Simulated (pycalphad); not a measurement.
An equivalent pycalphad script:

```python
from pycalphad import Database, equilibrium, calculate, variables as v
import numpy as np
db = Database('COST507.tdb')
comps = ['LI', 'AL', 'VA']
phases = ['AL2LI3', 'AL4LI9', 'ALLI', 'BCC_A2', 'FCC_A1', 'LIQUID']
eq = equilibrium(db, comps, phases, {v.X('AL'): 0.165, v.T: np.arange(1600, 349, -25), v.P: 101325, v.N: 1}, output=['HM', 'SM'])
```

CALPHAD calculation (pycalphad, COST 507 light-alloy database (1999)), 1 atm. The data set is of 1999 and partly superseded. Phase fractions are per mole of atoms.

Results at three of the temperatures:

```
T = 950.00 K, P = 101325 Pa, N = 1 mol of atoms
G = -49292 J/mol, H = 17375 J/mol, S = 70.18 J/(mol K)  (SER reference)
chemical potentials (J/mol): Li -45324, Al -69374
phase             fraction      x(Li)      x(Al)
LIQUID              1.0000     0.8350     0.1650
```

```
T = 575.00 K, P = 101325 Pa, N = 1 mol of atoms
G = -25929 J/mol, H = 2573 J/mol, S = 49.57 J/(mol K)  (SER reference)
chemical potentials (J/mol): Li -20612, Al -52838
phase             fraction      x(Li)      x(Al)
LIQUID              0.5872     0.9353     0.0647
AL4LI9              0.4128     0.6923     0.3077
```

```
T = 450.00 K, P = 101325 Pa, N = 1 mol of atoms
G = -20299 J/mol, H = -2041 J/mol, S = 40.57 J/(mol K)  (SER reference)
chemical potentials (J/mol): Li -13993, Al -52213
phase             fraction      x(Li)      x(Al)
AL4LI9              0.5182     0.6923     0.3077
LIQUID              0.4818     0.9885     0.0115
```

Changes of the phase set, refined by bisection:

```json
[
 {"T (°C)": "448.6", "phases above": "liquid", "phases below": "AL2LI3 + liquid"},
 {"T (°C)": "334.4", "phases above": "AL2LI3 + liquid", "phases below": "AL4LI9 + liquid"},
 {"T (°C)": "174.8", "phases above": "AL4LI9 + liquid", "phases below": "AL4LI9 + bcc"}
]
```

Database names, with the compositions (at.%) that they take in these runs: AL2LI3: Li 60 Al 40; AL4LI9: Li 69 Al 31.
